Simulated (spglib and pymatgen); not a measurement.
```yaml
crystal:
  lattice:
    - [4.21572, 0.00000, 0.00000]
    - [-2.10786, 3.65092, 0.00000]
    - [0.00000, 0.00000, 17.58174]
  atoms:
    - { symbol: Pr, position: [0.66667, 0.33333, 0.89923] }
    - { symbol: Pr, position: [0.33333, 0.66667, 0.10077] }
    - { symbol: Pr, position: [0.00000, 0.00000, 0.69792] }
    - { symbol: Pr, position: [0.00000, 0.00000, 0.30208] }
    - { symbol: Mn, position: [0.66667, 0.33333, 0.45219] }
    - { symbol: Mn, position: [0.33333, 0.66667, 0.54781] }
    - { symbol: As, position: [0.66667, 0.33333, 0.59002] }
    - { symbol: As, position: [0.33333, 0.66667, 0.40998] }
    - { symbol: As, position: [0.66667, 0.33333, 0.20282] }
    - { symbol: As, position: [0.33333, 0.66667, 0.79718] }
    - { symbol: As, position: [0.00000, 0.00000, 0.00000] }
```

**Question.** Compute the reciprocal basis b1, b2, b3 (a_i·b_j = 2π δ_ij).

**Answer.** rows in 1/Å:
```
1.4904  0.8605  0.0000
0.0000  1.7210  0.0000
0.0000  0.0000  0.3574
```

Zone volume 0.9167 Å⁻³.

**Question.** Reduce the Γ-centred 9×9×2 Monkhorst–Pack mesh by symmetry and time reversal: how many points are left?

**Answer.** 24 of 162.

Structure: Materials Project mp-1095424, relaxed with DFT. Worked out with spglib and pymatgen to 0.01 Å.
